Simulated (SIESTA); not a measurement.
Band structure of Nb2CuS4 (P1, 7 atoms in the cell).

```
CELL_PARAMETERS angstrom
      3.39288     0.00000     0.00000
     -1.69644     2.93832     0.00000
      0.00000     0.00000    12.79903
ATOMIC_POSITIONS crystal
  Nb 0.32368 0.64435 0.76137
  Nb 0.98600 0.01087 0.24714
  Cu 0.34191 0.67219 0.53450
  S  0.34004 0.66347 0.36477
  S  0.00034 0.01445 0.63279
  S  0.02010 0.01278 0.87248
  S  0.32125 0.64855 0.12095
```

Level of theory: LDA PW92, numerical atomic orbitals DZP, PseudoDojo LDA standard norm-conserving potentials (rewritten from UPF to PSML) run with SIESTA.

Settings: XC.functional = LDA; XC.authors = PW92; potentials = PseudoDojo LDA standard; PAO.BasisSize = DZP; PAO.EnergyShift = 0.005 Ry; MeshCutoff = 300 Ry; kgrid.MonkhorstPack = 5 5 2; OccupationFunction = MP; OccupationMPOrder = 0; ElectronicTemperature = 50 meV; MaxSCFIterations = 150; SCF.Mixer.Method = Broyden; SCF.Mixer.Weight = 0.25; SCF.Mixer.History = 6.

The starting cell comes from a database of computed structures (which also holds hypothetical and non-ambient phases and stackings), without a prior relaxation at this level. Its atoms were displaced at random from the sites of space group no. 156. Spin polarisation is off; with an odd number of electrons in the cell that forces a metal, and a magnetic state may lie lower. Values carry the incompleteness of an atom-centred basis.

Levels in eV from the Fermi level, bands 31 to 36:
| point | 31 | 32 | 33 | 34 | 35 | 36 |
|---|---|---|---|---|---|---|
| Γ | -1.29 | -1.04 | -0.71 | 0.09 | 1.18 | 1.57 |
| M | -1.77 | -1.75 | -1.22 | -0.36 | -0.20 | 2.18 |
| K | -2.34 | -1.89 | -1.54 | -0.15 | 0.35 | 1.40 |
| A | -1.54 | -1.28 | -1.03 | 0.69 | 1.01 | 1.57 |
| L | -1.77 | -1.69 | -1.25 | -0.37 | -0.18 | 2.19 |
| H | -2.17 | -1.98 | -1.63 | -0.15 | 0.32 | 1.39 |

Bands cross the Fermi level along this path, so the cell is metallic at this level.

Higher empty bands are left out: an atom-centred basis made for the valence describes them poorly.
